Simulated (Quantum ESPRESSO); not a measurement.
Field gradients of Rb3SbCl6 from a PBE PAW density (pw.x of a modified build of Quantum ESPRESSO, JTH datasets) with the all-electron reconstruction of Petrilli and co-workers. The input of pw.x:

```
&CONTROL
  calculation = 'scf'
  prefix = 'x'
  pseudo_dir = './pseudo'
  outdir = './out'
  tprnfor = .true.
/
&SYSTEM
  ibrav = 0
  nat = 10
  ntyp = 3
  ecutwfc = 50
  ecutrho = 200
  occupations = 'fixed'
  nbnd = 46
/
&ELECTRONS
  conv_thr = 1e-11
/
ATOMIC_SPECIES
Rb 85.468 Rb.GGA_PBE-JTH.UPF
Sb 121.760 Sb.GGA_PBE-JTH.UPF
Cl 35.450 Cl.GGA_PBE-JTH.UPF
CELL_PARAMETERS angstrom
   -0.000000000000     5.757808000000     5.586784000000
    5.757808000000    -0.000000000000     5.586784000000
    5.757808000000     5.757808000000     0.000000000000
ATOMIC_POSITIONS crystal
Rb     0.750000000000     0.750000000000     0.750000000000
Rb     0.250000000000     0.250000000000     0.250000000000
Rb     0.500000000000     0.500000000000     0.500000000000
Sb    -0.000000000000    -0.000000000000     0.000000000000
Cl     0.768767823100     0.231232176900     0.231232176900
Cl     0.231232176900     0.768767823100     0.768767823100
Cl     0.231232176900     0.768767823100     0.231232176900
Cl     0.768767823100     0.231232176900     0.768767823100
Cl     0.233864948800     0.233864948800     0.766135051200
Cl     0.766135051200     0.766135051200     0.233864948800
K_POINTS automatic
4 4 4 0 0 0
```
The cell was made here from a computed Materials Project entry: strained by -2 % along the cube axis and by +1 % across it, atoms relaxed (PBE without dispersion, pw.x of Quantum ESPRESSO, symmetry kept). The parent is Rb3SbCl6 in Fm-3m; whether this form has been observed was not checked. Stability against distortions was not tested.

Vzz is the sum of three terms, each taken along its main axis: the smooth valence density, the ions (nucleus and frozen core) with the augmentation charges of all other spheres, and the all-electron minus smooth density in the atom's own sphere. The split hangs on the datasets.  Cores are frozen. Against all-electron runs on small test molecules, this scheme's |Vzz| missed by −3 to −9 % on Cl. Rb, Sb had no test against all-electron runs. Spin–orbit coupling is left out, a limit on Sb.

```tsv
site	smooth valence density	ions and other spheres	own sphere	Vzz (a.u.)
Rb2 (atom 3)	-0.028	0.023	(withheld)	(withheld)
Sb (atom 4)	-0.018	0.017	(withheld)	(withheld)
Cl1 (atoms 5, 6, 7, 8)	-0.105	0.177	(withheld)	(withheld)
Cl2 (atoms 9, 10)	-0.130	0.198	(withheld)	(withheld)
```

What belongs in the gaps?


- Rb2 (atom 3), own sphere: -0.190
- Rb2 (atom 3), Vzz (a.u.): -0.195
- Sb (atom 4), own sphere: -0.271
- Sb (atom 4), Vzz (a.u.): -0.273
- Cl1 (atoms 5, 6, 7, 8), own sphere: 0.855
- Cl1 (atoms 5, 6, 7, 8), Vzz (a.u.): 0.927
- Cl2 (atoms 9, 10), own sphere: 0.815
- Cl2 (atoms 9, 10), Vzz (a.u.): 0.884
